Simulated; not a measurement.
# Preparing SrTl2P4O12 (I-4) as a host crystal, part 2 of 4

Before any defect goes in: SrTl2P4O12 (I-4) at rest, and how it screens a charge.

Plane-wave PAW DFT, PBEsol; relaxation of the host's cell and atoms; PAW set soft_1 (the session's first sound run).

So far: The structure; Host cell relaxation. The relaxed cell has a = 7.587, c = 10.177 Å (conventional setting).

## (3) Dielectric tensors of the host

The response to a uniform electric field gives the electronic dielectric tensor.

This step: plane-wave PAW DFPT, PBEsol; dielectric tensors, Born charges and zone-centre modes of the host; PAW set soft_1.

The input, eps/input.yaml:

```yaml
crystal:
  lattice:
    - [-3.7934965985, 3.7934965985, 5.0885670254]
    - [3.7934965985, -3.7934965985, 5.0885670254]
    - [3.7934965985, 3.7934965985, -5.0885670254]
  atoms:
    - { symbol: Sr, position: [0.0, 0.0, 0.0] }
    - { symbol: Tl, position: [0.4179539551, 0.9179539551, 0.5] }
    - { symbol: Tl, position: [0.0820460449, 0.5820460449, 0.5] }
    - { symbol: P, position: [0.5618787592, 0.0039691167, 0.128267376] }
    - { symbol: P, position: [0.8757017407, 0.4336113833, 0.871732624] }
    - { symbol: P, position: [0.5663886167, 0.4381212408, 0.4420903575] }
    - { symbol: P, position: [0.9960308833, 0.1242982593, 0.5579096425] }
    - { symbol: O, position: [0.6272777843, 0.2674016036, 0.2587007122] }
    - { symbol: O, position: [0.0087008914, 0.3685770721, 0.7412992878] }
    - { symbol: O, position: [0.6314229279, 0.3727222157, 0.6401238193] }
    - { symbol: O, position: [0.7325983964, 0.9912991086, 0.3598761807] }
    - { symbol: O, position: [0.6131522251, 0.9173939521, 0.9371279175] }
    - { symbol: O, position: [0.9802660347, 0.6760243076, 0.0628720825] }
    - { symbol: O, position: [0.3239756924, 0.3868477749, 0.3042417271] }
    - { symbol: O, position: [0.0826060479, 0.0197339653, 0.6957582729] }
    - { symbol: O, position: [0.3390709495, 0.9046802508, 0.0610333527] }
    - { symbol: O, position: [0.8436468982, 0.2780375969, 0.9389666473] }
    - { symbol: O, position: [0.7219624031, 0.6609290505, 0.5656093013] }
    - { symbol: O, position: [0.0953197492, 0.1563531018, 0.4343906987] }
basis:
  ecutwfc: 420
hamiltonian:
  xc: pbesol
  pseudopotentials: { kind: paw, paw: { folder: soft_1 }, xc_functional: pbe }
kpoints:
  mp_grid: { grid: [5, 5, 5] }
scf:
  occupations: { method: fixed }
  max_iter: 100
phonons:
  method: dfpt
  dielectric: true
  rigid_motions: translations
```

Command:

```bash
dft run input.yaml --threads 4 --pin off --max-ram 7536MiB --backend cpu --events-out ev --progress --plain --runs-dir out
```

Numbers of over 12 decimals in the logs are rounded to 6 here.

Log:

```text
[...]
Crystal: 19 atoms, lattice volume = 292.910 Å³
Basis set: ecut = 420 eV, 5729 PW (Γ), exchange–correlation on 100×100×100 points (8 copies of the dense FFT grid, shifted against one another)
Bands: 83, of which v1, the nominal top of the filled ones, is band 64 counted from 1 (63 counted from 0)
Symmetry: 4 space group operations
k-points: 63 of 125 (irreducible under 1 space group operation, time reversal used)
[...]
SCF iter   1: F=—  HF=-35801.009604 eV  |F-HF|=—  |Δ(HF+E_count)|=         —  Δρ=7.87e-2  dr2=3.33e1  ethr=3.10e-3  ⟨swp⟩=6.9  Hψ=21691  notcnv=0  defer=1032
[...]
SCF iter  15: F=-35789.500503 eV  HF=-35789.500503 eV  |F-HF|=7.28e-11  |Δ(HF+E_count)|=  3.57e-10  Δρ=1.08e-7  dr2=4.23e-11  ethr=1.00e-12  ⟨swp⟩=27.4  Hψ=53304  notcnv=0
SCF 1 converged in 15 iterations: F = -35789.500503 eV  dr2 = 4.23e-11
[...]
NSCF: frozen V_eff on 11 k-points
DFPT response loops at Γ: preconditioner auto → Resta (q_TF=auto, 2.377 Å⁻¹)  ε∞=3.7 (no band partly filled); β = 1.00, the filter's whole step (`scf.mixing.beta` (0.50) is not read by the response loops at its default; [...]
SCF converged after 15 iterations
Free energy (F): -35789.500503 eV
[...]
Internal energy: -35789.500503 eV  (E = F + TS)
E sigma→0 (E₀):  -35789.500503 eV
Fermi energy:    3.922429 eV
[...]
--- Band table (eV; the first three rows and the last of 63) ---
[...]
[... further k-points left out ...]
--- Phonons (Γ-DFPT): 17 representative perturbations + reference, on 63 of 125 k-points (Σ response iterations 72) ---
  k mesh reduced under 1 symmetry operation, with k and −k counted as one. Each operation leaves every solved perturbation unchanged. A smaller set is not considered because the run solves the response to a homogeneous field
  ASR residual: 1.883e-4 → 0.000e0 eV/Å²; symmetrization residual: 6.543e-6 eV/Å²
  ASR residual per site (eV/Å²): 1.88e-4 1.21e-5 1.21e-5 3.20e-5 3.20e-5 3.20e-5 3.20e-5 2.07e-5 2.07e-5 2.07e-5 2.07e-5 8.70e-5 8.70e-5 8.70e-5 8.70e-5 2.91e-5 2.91e-5 2.91e-5 2.91e-5
  Γ frequencies (cm⁻¹): 0.00 0.00 0.00 26.45 26.45 51.03 54.56 54.56 56.77 99.44 107.91 107.91 124.17 125.72 146.14 146.14 153.42 157.10 160.62 160.62 188.26 189.65 271.69 271.69 292.65 310.15 320.20 320.20 340.76 351.11 376.17 376.17 419.31 457.02 467.29 [...]
  ε∞ (high-frequency dielectric tensor):
        2.994215    -0.000001    -0.000000
        0.000001     2.994215     0.000000
        0.000000     0.000000     3.109917
  ε⁰ (static dielectric tensor: ions relaxed, cell fixed):
       12.434910    -0.000001     0.000000
        0.000001    12.434910    -0.000000
        0.000000    -0.000000     9.851428
  ε⁰ − ε∞ (ionic part):
        9.440695    -0.000000     0.000000
       -0.000000     9.440695    -0.000000
        0.000000    -0.000000     6.741511
  softest optical mode at Γ: 26.45 cm⁻¹; the repairs (sum rule, projections) moved no ω² at Γ by more than (2.84 cm⁻¹)²
  Born effective charges Z* (e; rows j = field, columns β = displacement):
    site 0:
         2.68318    0.00110    0.00000
        -0.00110    2.68318    0.00000
         0.00000   -0.00000    2.79051
    site 1:
         1.52412    0.18319    0.00000
         0.04196    2.11060    0.00000
         0.00000   -0.00000    1.82124
    site 2:
         2.11060   -0.04196    0.00000
        -0.18319    1.52412    0.00000
         0.00000   -0.00000    1.82124
    site 3:
         3.71893    0.15751    0.11304
         0.56160    3.41336   -0.01030
        -0.24316    0.41350    3.20223
    site 4:
         3.71893    0.15751   -0.11304
         0.56160    3.41336    0.01030
         0.24316   -0.41350    3.20223
    site 5:
         3.41336   -0.56160   -0.01030
        -0.15751    3.71893   -0.11304
         0.41350    0.24316    3.20223
    site 6:
         3.41336   -0.56160    0.01030
        -0.15751    3.71893    0.11304
        -0.41350   -0.24316    3.20223
    site 7:
        -2.94041    0.36440   -0.43815
         0.23164   -1.01789   -0.06610
        -0.34513   -0.14944   -1.37587
    site 8:
        -2.94041    0.36440    0.43815
         0.23164   -1.01789    0.06610
         0.34513    0.14944   -1.37587
    site 9:
        -1.01789   -0.23164   -0.06610
        -0.36440   -2.94041    0.43815
        -0.14944    0.34513   -1.37587
    site 10:
        -1.01789   -0.23164    0.06610
[...]
site 11:
[...]
site 12:
[...]
site 13:
[...]
site 14:
[...]
site 15:
[...]
site 16:
[...]
site 17:
[...]
site 18:
[...]
Z* charge neutrality: 3.241e-5 e pre-enforcement
  k-mesh period / interband length: 37.0 Å / 1.29 Å = 28.64 at k = (0.4000, -0.4000, 0.4000), direct gap 4.729 eV — 14 or more, which is no proof of convergence
  optical modes at Γ without the LO–TO term, one row a degenerate level:
      ω (cm⁻¹)  modes    IR ((D/Å)²/amu)
[...]
optical modes at Γ + LO–TO along q̂ = [1.0000, 0.0000, 0.0000]:
      ω (cm⁻¹)  modes    IR ((D/Å)²/amu)
[...]
optical modes at Γ + LO–TO along q̂ = [0.0000, 1.0000, 0.0000]:
      ω (cm⁻¹)  modes    IR ((D/Å)²/amu)
[...]
optical modes at Γ + LO–TO along q̂ = [0.0000, 0.0000, 1.0000]:
      ω (cm⁻¹)  modes    IR ((D/Å)²/amu)
[...]
632.95      1             0.0000
        688.59      2             5.3519
        791.43      1             9.0672
        827.38      1             0.0000
        909.50      2            93.2209
        951.65      1             3.3481
       1043.97      1             4.8043
       1068.26      2            21.8716
       1117.72      1             0.0000
       1206.82      1             0.0000
       1219.49      2            27.5779
       1278.83      1            59.4694
```

Elapsed: 33 min, on 4 threads of Arm Neoverse V1, shared host; peak memory 5.1 GiB.

In the SCF lines HF is the Harris–Foulkes energy and dr2 the Hartree energy of the density residual, in eV; the loop may stop once dr2 is under the threshold and the program's other checks hold. Hψ counts applications of the Hamiltonian.

Electronic dielectric tensor:

```
2.99 0.00 0.00
0.00 2.99 0.00
0.00 0.00 3.11
```

Static dielectric tensor:

```
12.43  0.00  0.00
 0.00 12.43  0.00
 0.00  0.00  9.85
```

The principal values of the electronic dielectric tensor are 2.99, 2.99 and 3.11. The principal values of the static dielectric tensor are 9.85, 12.43 and 12.43.

## (4) Primitive cell on a dense mesh

A dense mesh gives the host's converged energy, against which the supercell's sampling is tested.

This step: plane-wave PAW DFT, PBEsol; single point of the host's primitive cell on a dense mesh; PAW set soft_1.

dense/input.yaml, as its differences from eps/input.yaml of step 3:

```diff
@@ -27,2 +27,3 @@
   ecutwfc: 420
+  xc_grid: 2
 hamiltonian:
@@ -33,7 +34,3 @@
 scf:
-  occupations: { method: fixed }
-  max_iter: 100
-phonons:
-  method: dfpt
-  dielectric: true
-  rigid_motions: translations
+  occupations: { method: fermi_dirac, width: 0.01 }
+  max_iter: 80
```

Log:

```text
[...]
Crystal: 19 atoms, lattice volume = 292.910 Å³
Basis set: ecut = 420 eV, 5729 PW (Γ), exchange–correlation on 100×100×100 points (8 copies of the dense FFT grid, shifted against one another)
Bands: 83, of which v1, the nominal top of the filled ones, is band 64 counted from 1 (63 counted from 0)
Symmetry: 4 space group operations
[...]
k-points: 21 of 125 (time reversal used)
[...]
SCF iter   1: F=—  HF=-35801.009155 eV  |F-HF|=—  |Δ(HF+E_count)|=         —  Δρ=7.88e-2  dr2=3.34e1  ethr=3.10e-3  ⟨swp⟩=10.0  Hψ=9845  notcnv=0  defer=106
[...]
SCF iter  11: F=-35789.500503 eV  HF=-35789.500503 eV  |F-HF|=1.90e-7  |Δ(HF+E_count)|=   5.69e-6  Δρ=6.07e-6  dr2=1.46e-7  ethr=2.29e-10  ⟨swp⟩=1.9  Hψ=5538  notcnv=0
SCF 1 converged in 11 iterations: F = -35789.500503 eV  dr2 = 1.46e-7
[...]
SCF converged after 11 iterations
Free energy (F): -35789.500503 eV
[...]
Internal energy: -35789.500503 eV  (E = F + TS)
E sigma→0 (E₀):  -35789.500503 eV
Fermi energy:    6.093362 eV
[...]
```

The job ended after 18 s (4 threads; peak memory 1 GiB).

## (5) Self-consistent run

This step: plane-wave PAW DFT, PBEsol; single point of the defect-free supercell, a test of its k-points; PAW set soft_1.

System of this step: SrTl2P4O12 (I-4). The cell holds 76 atoms: 4 Sr, 8 Tl, 16 P and 48 O. Cell: a = 12.694 Å, b = 12.694 Å, c = 10.730 Å, α = 65.0°, β = 65.0°, γ = 50.0°.

The input, pristine.sampling/input.yaml:

```yaml
crystal:
  lattice:
    - [0.0, 7.5869931969, 10.1771340507]
    - [7.5869931969, 0.0, 10.1771340507]
    - [7.5869931969, 7.5869931969, 0.0]
  atoms:
    - { symbol: Sr, position: [0.0, 0.0, 0.0] }
    - { symbol: Sr, position: [0.25, 0.25, 0.25] }
    - { symbol: Sr, position: [0.5, 0.5, 0.5] }
    - { symbol: Sr, position: [0.75, 0.75, 0.75] }
    - { symbol: Tl, position: [0.2089769775, 0.7089769775, 0.2910230225] }
    - { symbol: Tl, position: [0.4589769775, 0.9589769775, 0.5410230225] }
    - { symbol: Tl, position: [0.7089769775, 0.2089769775, 0.7910230225] }
    - { symbol: Tl, position: [0.9589769775, 0.4589769775, 0.0410230225] }
    - { symbol: Tl, position: [0.0410230225, 0.5410230225, 0.4589769775] }
    - { symbol: Tl, position: [0.2910230225, 0.7910230225, 0.7089769775] }
    - { symbol: Tl, position: [0.5410230225, 0.0410230225, 0.9589769775] }
    - { symbol: Tl, position: [0.7910230225, 0.2910230225, 0.2089769775] }
    - { symbol: P, position: [0.1383499463, 0.5804403037, 0.704738563] }
    - { symbol: P, position: [0.3883499463, 0.8304403037, 0.954738563] }
    - { symbol: P, position: [0.6383499463, 0.0804403037, 0.204738563] }
    - { symbol: P, position: [0.8883499463, 0.3304403037, 0.454738563] }
    - { symbol: P, position: [0.0804403037, 0.6383499463, 0.076471187] }
    - { symbol: P, position: [0.3304403037, 0.8883499463, 0.326471187] }
    - { symbol: P, position: [0.5804403037, 0.1383499463, 0.576471187] }
    - { symbol: P, position: [0.8304403037, 0.3883499463, 0.826471187] }
    - { symbol: P, position: [0.204738563, 0.076471187, 0.0804403037] }
    - { symbol: P, position: [0.454738563, 0.326471187, 0.3304403037] }
    - { symbol: P, position: [0.704738563, 0.576471187, 0.5804403037] }
    - { symbol: P, position: [0.954738563, 0.826471187, 0.8304403037] }
    - { symbol: P, position: [0.076471187, 0.204738563, 0.6383499463] }
    - { symbol: P, position: [0.326471187, 0.454738563, 0.8883499463] }
    - { symbol: P, position: [0.576471187, 0.704738563, 0.1383499463] }
    - { symbol: P, position: [0.826471187, 0.954738563, 0.3883499463] }
    - { symbol: O, position: [0.0889327593, 0.7290565786, 0.7203556872] }
    - { symbol: O, position: [0.3389327593, 0.9790565786, 0.9703556872] }
    - { symbol: O, position: [0.5889327593, 0.2290565786, 0.2203556872] }
    - { symbol: O, position: [0.8389327593, 0.4790565786, 0.4703556872] }
    - { symbol: O, position: [0.2290565786, 0.5889327593, 0.961654975] }
    - { symbol: O, position: [0.4790565786, 0.8389327593, 0.211654975] }
    - { symbol: O, position: [0.7290565786, 0.0889327593, 0.461654975] }
    - { symbol: O, position: [0.9790565786, 0.3389327593, 0.711654975] }
    - { symbol: O, position: [0.2203556872, 0.961654975, 0.2290565786] }
    - { symbol: O, position: [0.4703556872, 0.211654975, 0.4790565786] }
    - { symbol: O, position: [0.7203556872, 0.461654975, 0.7290565786] }
    - { symbol: O, position: [0.9703556872, 0.711654975, 0.9790565786] }
    - { symbol: O, position: [0.211654975, 0.4703556872, 0.8389327593] }
    - { symbol: O, position: [0.461654975, 0.7203556872, 0.0889327593] }
    - { symbol: O, position: [0.711654975, 0.9703556872, 0.3389327593] }
    - { symbol: O, position: [0.961654975, 0.2203556872, 0.5889327593] }
    - { symbol: O, position: [0.2462337014, 0.5504754285, 0.5702093938] }
    - { symbol: O, position: [0.4962337014, 0.8004754285, 0.8202093938] }
    - { symbol: O, position: [0.7462337014, 0.0504754285, 0.0702093938] }
    - { symbol: O, position: [0.9962337014, 0.3004754285, 0.3202093938] }
    - { symbol: O, position: [0.0504754285, 0.7462337014, 0.1330814763] }
    - { symbol: O, position: [0.3004754285, 0.9962337014, 0.3830814763] }
    - { symbol: O, position: [0.5504754285, 0.2462337014, 0.6330814763] }
    - { symbol: O, position: [0.8004754285, 0.4962337014, 0.8830814763] }
    - { symbol: O, position: [0.0702093938, 0.1330814763, 0.0504754285] }
    - { symbol: O, position: [0.3202093938, 0.3830814763, 0.3004754285] }
    - { symbol: O, position: [0.5702093938, 0.6330814763, 0.5504754285] }
    - { symbol: O, position: [0.8202093938, 0.8830814763, 0.8004754285] }
    - { symbol: O, position: [0.1330814763, 0.0702093938, 0.7462337014] }
    - { symbol: O, position: [0.3830814763, 0.3202093938, 0.9962337014] }
    - { symbol: O, position: [0.6330814763, 0.5702093938, 0.2462337014] }
    - { symbol: O, position: [0.8830814763, 0.8202093938, 0.4962337014] }
    - { symbol: O, position: [0.0128748113, 0.5784841126, 0.7348372144] }
    - { symbol: O, position: [0.2628748113, 0.8284841126, 0.9848372144] }
    - { symbol: O, position: [0.5128748113, 0.0784841126, 0.2348372144] }
    - { symbol: O, position: [0.7628748113, 0.3284841126, 0.4848372144] }
    - { symbol: O, position: [0.0784841126, 0.5128748113, 0.1738038617] }
    - { symbol: O, position: [0.3284841126, 0.7628748113, 0.4238038617] }
    - { symbol: O, position: [0.5784841126, 0.0128748113, 0.6738038617] }
    - { symbol: O, position: [0.8284841126, 0.2628748113, 0.9238038617] }
    - { symbol: O, position: [0.2348372144, 0.1738038617, 0.0784841126] }
    - { symbol: O, position: [0.4848372144, 0.4238038617, 0.3284841126] }
    - { symbol: O, position: [0.7348372144, 0.6738038617, 0.5784841126] }
    - { symbol: O, position: [0.9848372144, 0.9238038617, 0.8284841126] }
    - { symbol: O, position: [0.1738038617, 0.2348372144, 0.5128748113] }
    - { symbol: O, position: [0.4238038617, 0.4848372144, 0.7628748113] }
    - { symbol: O, position: [0.6738038617, 0.7348372144, 0.0128748113] }
    - { symbol: O, position: [0.9238038617, 0.9848372144, 0.2628748113] }
basis:
  ecutwfc: 420
  xc_grid: 2
hamiltonian:
  xc: pbesol
  pseudopotentials: { kind: paw, paw: { folder: soft_1 }, xc_functional: pbe }
kpoints:
  mp_grid: { grid: [1, 1, 1], shift: [0.25, 0.25, 0.25] }
scf:
  occupations: { method: fermi_dirac, width: 0.01 }
  max_iter: 80
```

Log:

```text
[...]
Crystal: 76 atoms, lattice volume = 1171.642 Å³
Basis set: ecut = 420 eV, 22907 PW (Γ), exchange–correlation on 180×180×144 points (8 copies of the dense FFT grid, shifted against one another)
Bands: 332, of which v1, the nominal top of the filled ones, is band 256 counted from 1 (255 counted from 0)
Symmetry: 4 space group operations
k-points: 1
[...]
SCF iter   1: F=—  HF=-143204.078580 eV  |F-HF|=—  |Δ(HF+E_count)|=         —  Δρ=7.87e-2  dr2=1.34e2  ethr=3.10e-3  ⟨swp⟩=8.0  Hψ=1804  notcnv=0  defer=50
[...]
SCF iter  11: F=-143158.012902 eV  HF=-143158.012902 eV  |F-HF|=2.98e-7  |Δ(HF+E_count)|=   1.64e-5  Δρ=7.36e-6  dr2=6.26e-7  ethr=1.95e-10  ⟨swp⟩=2.0  Hψ=1023  notcnv=0
SCF 1 converged in 11 iterations: F = -143158.012902 eV  dr2 = 6.26e-7
[...]
SCF converged after 11 iterations
Free energy (F): -143158.012902 eV
[...]
Internal energy: -143158.012902 eV  (E = F + TS)
E sigma→0 (E₀):  -143158.012902 eV
Fermi energy:    6.093370 eV
[...]
```

It took 25 s on 4 threads; peak memory 2.2 GiB.

Numbers from this step:

```
energy over dense mesh : -1.43e-4 eV/atom
```

(Continued in part 3 of 4.)

[Logs are printed without paths, hosts, clocks, repeated set-up lines and the standing remarks that a program may print on its own settings, such as how far it seeks lower states.]

[Hosts, paths, dates, database ids (printed as entryN), source tags and the programs' standing remarks are cut or masked in the printed files.]

[Runs of the host that timed out are not shown.]

[For some hosts the program warned that the k-mesh of the response run may be too coarse for force constants and the static dielectric constant; such warnings are not always shown.]
